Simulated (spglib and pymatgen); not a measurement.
# GdSiPt: one structure

GdSiPt: tetragonal, a = 4.1299 Å, b = 4.1299 Å, c = 14.3568 Å, α = 90.00°, β = 90.00°, γ = 90.00°.

Q: Give the spacings of the planes (3 3 -2) and (-1 3 -2) and the angle between them.

A: d(3 3 -2) = 0.965 Å, d(-1 3 -2) = 1.285 Å, angle between normals 62.6°; both lie in the zone [023].

Q: Compute d for (233) and (2 -1 2) and their interplanar angle.

A: d(233) = 1.114 Å, d(2 -1 2) = 1.789 Å, angle between normals 79.9°; both lie in the zone [9 2 -8].

Q: Compute d for (-2 2 3) and (3 0 -1) and their interplanar angle.

A: d(-2 2 3) = 1.397 Å, d(3 0 -1) = 1.370 Å, angle between normals 134.5°; both lie in the zone [-2 7 -6].

The structure is the DFT-relaxed one (GGA, GGA+U or r2SCAN) of Materials Project entry mp-1071675. (spglib and pymatgen; tolerance 0.01 Å.)
